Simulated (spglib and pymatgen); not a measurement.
Space group P6₃/m (No. 176); a = b = 9.0782 Å, c = 3.2458 Å, α = β = 90.00°, γ = 120.00°

```
atom  site  symmetry       x       y       z
----  ----  --------  ------  ------  ------
V       6h       m..  0.4887  0.1163  0.2500
S       2c      -6..  0.3333  0.6667  0.2500
S       6h       m..  0.3462  0.2945  0.2500
```

In the conventional cell, repeated periodically, the V atom at (0.4887, 0.1163, 0.2500) of the first cell is removed; no atom relaxes.

### Question
What space group results, and how do the sites split?

### Answer
Monoclinic, point group m (order 2, from 12), Pearson symbol mP13. Sites in one of the equivalent settings:

Space group Pm (No. 6); a = 9.078 Å, b = 3.246 Å, c = 9.078 Å, α = 90.00°, β = 120.00°, γ = 90.00°

```tsv
atom	site	symmetry	x	y	z
V	1a	m	0.5113	0.0000	0.8837
V	1b	m	0.6276	0.5000	0.5113
V	1a	m	0.3724	0.0000	0.4887
V	1a	m	0.1163	0.0000	0.6276
V	1b	m	0.8837	0.5000	0.3724
S	1a	m	0.6667	0.0000	0.3333
S	1b	m	0.3333	0.5000	0.6667
S	1a	m	0.6538	0.0000	0.7055
S	1b	m	0.3462	0.5000	0.2945
S	1b	m	0.9483	0.5000	0.6538
S	1a	m	0.0517	0.0000	0.3462
S	1a	m	0.2945	0.0000	0.9483
S	1b	m	0.7055	0.5000	0.0517
```

Coordinates from mp-799 of the Materials Project (computed, not measured). By spglib and pymatgen, symprec 0.01 Å.
